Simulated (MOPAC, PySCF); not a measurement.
Members of the series Al-XY, Y = fluoro; each row names its spin state. Isolated molecules, 0 K electronic values unless said otherwise. One relaxed conformer stands for each flexible species; it need not be the lowest. Strings in code marks are SMILES.

Quantity: adiabatic spin-state energy, in eV. HF references are unrestricted for open shells and restricted for singlets. Semi-empirical values (MOPAC) are differences of heats of formation. Levels without diffuse functions put anions too high.

Level 1: BP86/6-31G* // PBE0-D3(BJ)/def2-TZVPD (PySCF)
Level 2: SVWN5/6-31G* // PBE0-D3(BJ)/def2-TZVPD (PySCF)
Level 3: HF/6-31G* // PBE0-D3(BJ)/def2-TZVPD (PySCF)
Level 4: AM1 // PBE0-D3(BJ)/def2-TZVPD (MOPAC)

```tsv
species	level 2	level 3	level 4
`[F][AlH-]`: multiplicity 3 minus multiplicity 1	1.20	0.62	0.49
`O=[CH][Al-][F]`: multiplicity 3 minus multiplicity 1	0.48	0.63	0.61
`[F][Al-][SiH3]`: multiplicity 3 minus multiplicity 1	1.14	0.55	0.47
`[NH2][Al-][F]`: multiplicity 3 minus multiplicity 1	1.94	1.30	1.24
`[OH][Al-][F]`: multiplicity 3 minus multiplicity 1	2.18	1.45	1.39
`[C-]#[N+][Al-][F]`: multiplicity 3 minus multiplicity 1	1.88	1.28	0.92
`[F][Al-][SH]`: multiplicity 3 minus multiplicity 1	1.91	1.24	1.22
`[F][Al-][Cl]`: multiplicity 3 minus multiplicity 1	2.23	1.45	1.41
```

Problem. What does level 1 give for each?

Solution. 
- `[F][AlH-]`: multiplicity 3 minus multiplicity 1: 1.16
- `O=[CH][Al-][F]`: multiplicity 3 minus multiplicity 1: 0.55
- `[F][Al-][SiH3]`: multiplicity 3 minus multiplicity 1: 1.11
- `[NH2][Al-][F]`: multiplicity 3 minus multiplicity 1: 1.85
- `[OH][Al-][F]`: multiplicity 3 minus multiplicity 1: 2.09
- `[C-]#[N+][Al-][F]`: multiplicity 3 minus multiplicity 1: 1.82
- `[F][Al-][SH]`: multiplicity 3 minus multiplicity 1: 1.82
- `[F][Al-][Cl]`: multiplicity 3 minus multiplicity 1: 2.13
